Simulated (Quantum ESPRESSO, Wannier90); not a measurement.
# Tight-binding from DFT: Fe3Si (Fm-3m)

```xyz
4
Lattice="0.0000 2.8137 2.8137 2.8137 0.0000 2.8137 2.8137 2.8137 0.0000" Properties=species:S:1:pos:R:3 pbc="T T T"
Fe    -1.4068    -1.4068    -1.4068
Fe     1.4068     1.4068     1.4068
Fe     2.8137     2.8137     2.8137
Si     0.0000     0.0000     0.0000
```
Starting moments (μB, in the order of the record's atoms Fe Fe Fe Si): 4.0 4.0 4.0 0.0.

Cell from Materials Project (mp-2199), symmetrised, no further relaxation. COD (Crystallography Open Database) has an entry of this formula and space group (matched by these alone). Level: PBE, spinors with spin-orbit coupling, ferromagnetic start along z; pw.x of Quantum ESPRESSO at 72 Ry with PseudoDojo potentials, 4×4×4 k-points, Wannier90. Density: 14×14×14 mesh, cold smearing 0.01 Ry. Only the ferromagnetic state was computed; other magnetic orders were not tried.

A tight-binding model is made by disentanglement and projection with no localisation steps (num_iter = 0), so the 62 orbitals stay atom-like: hydrogen-like Fe: s;p;d; Si: s;p, axes along x, y, z; frozen window up to 3.00 eV relative to the Fermi level. It follows pw.x to 13 meV rms for states up to 1.0 eV relative to the Fermi level. Matrix elements depend on this choice of orbitals and windows.

What are the on-site energies relative to the Fermi level, and how fast do the hoppings decay?


```json
[
 {"atom": "Fe1", "orbitals": "s↑", "energy (eV)": "7.03"},
 {"atom": "Fe1", "orbitals": "s↓", "energy (eV)": "7.22"},
 {"atom": "Fe1", "orbitals": "pz↑ px↑ py↑", "energy (eV)": "12.24"},
 {"atom": "Fe1", "orbitals": "pz↓ px↓ py↓", "energy (eV)": "12.03"},
 {"atom": "Fe1", "orbitals": "dz2↑ dx2-y2↑", "energy (eV)": "-1.90"},
 {"atom": "Fe1", "orbitals": "dz2↓ dx2-y2↓", "energy (eV)": "-0.17"},
 {"atom": "Fe1", "orbitals": "dxz↑ dyz↑ dxy↑", "energy (eV)": "-1.85"},
 {"atom": "Fe1", "orbitals": "dxz↓ dyz↓ dxy↓", "energy (eV)": "-0.52"},
 {"atom": "Fe2", "orbitals": "s↑", "energy (eV)": "7.03"},
 {"atom": "Fe2", "orbitals": "s↓", "energy (eV)": "7.22"},
 {"atom": "Fe2", "orbitals": "pz↑ px↑ py↑", "energy (eV)": "12.24"},
 {"atom": "Fe2", "orbitals": "pz↓ px↓ py↓", "energy (eV)": "12.03"},
 {"atom": "Fe2", "orbitals": "dz2↑ dx2-y2↑", "energy (eV)": "-1.90"},
 {"atom": "Fe2", "orbitals": "dz2↓ dx2-y2↓", "energy (eV)": "-0.17"},
 {"atom": "Fe2", "orbitals": "dxz↑ dyz↑ dxy↑", "energy (eV)": "-1.85"},
 {"atom": "Fe2", "orbitals": "dxz↓ dyz↓ dxy↓", "energy (eV)": "-0.52"},
 {"atom": "Fe3", "orbitals": "s↑", "energy (eV)": "7.77"},
 {"atom": "Fe3", "orbitals": "s↓", "energy (eV)": "8.40"},
 {"atom": "Fe3", "orbitals": "pz↑ px↑ px↓ py↑ py↓", "energy (eV)": "12.39"},
 {"atom": "Fe3", "orbitals": "pz↓", "energy (eV)": "12.36"},
 {"atom": "Fe3", "orbitals": "dz2↑ dx2-y2↑", "energy (eV)": "-3.04"},
 {"atom": "Fe3", "orbitals": "dz2↓ dx2-y2↓", "energy (eV)": "0.27"},
 {"atom": "Fe3", "orbitals": "dxz↑ dyz↑ dxy↑", "energy (eV)": "-2.61"},
 {"atom": "Fe3", "orbitals": "dxz↓ dyz↓ dxy↓", "energy (eV)": "-0.33"},
 {"atom": "Si4", "orbitals": "s↑", "energy (eV)": "-0.20"},
 {"atom": "Si4", "orbitals": "s↓", "energy (eV)": "-0.33"},
 {"atom": "Si4", "orbitals": "pz↑ px↑ py↑", "energy (eV)": "6.45"},
 {"atom": "Si4", "orbitals": "pz↓ px↓ py↓", "energy (eV)": "6.24"}
]
```

| distance of the centres (Å) | largest modulus (eV) |
|---|---|
| 2–3 | 2.5 |
| 3–4 | 0.38 |
| 4–5 | 0.48 |
| 5–6 | 0.24 |
